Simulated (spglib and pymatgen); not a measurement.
A powder of Mn₂B is tetragonal.

Simulated powder pattern, Ag Kα, λ = 0.560885 Å (kinematic, ideal powder, no thermal factors, no anomalous dispersion; the 18 strongest lines at most, above 1 %, up to 2θ = 30°):

| 2θ (°) | I/Imax (%) |
|---|---|
| 8.97 | 7.5 |
| 12.70 | 14 |
| 15.72 | 21 |
| 16.24 | 100 |
| 17.99 | 2.5 |
| 18.12 | 6.8 |
| 20.14 | 15 |
| 20.25 | 12 |
| 25.55 | 2.5 |
| 25.65 | 8.0 |
| 27.13 | 6.9 |
| 27.54 | 15 |
| 27.71 | 17 |
| 28.63 | 1.4 |

### Question
Assign Miller indices and find the cell.

### Answer
Centring I, a = b = 5.0725 Å, c = 4.1026 Å, α = β = γ = 90.00°. Lines: 8.97° (110), 12.70° (200), 15.72° (002), 16.24° (211), 17.99° (220), 18.12° (112), 20.14° (310), 20.25° (202), 25.55° (400), 25.65° (312), 27.13° (330), 27.54° (411), 27.71° (213), 28.63° (420). The structure behind the pattern has space group I4/mcm (No. 140); the lines alone need not fix it.

The structure is the DFT-relaxed one (GGA, GGA+U or r2SCAN) of Materials Project entry mp-20318. Worked out with spglib and pymatgen to 0.01 Å.
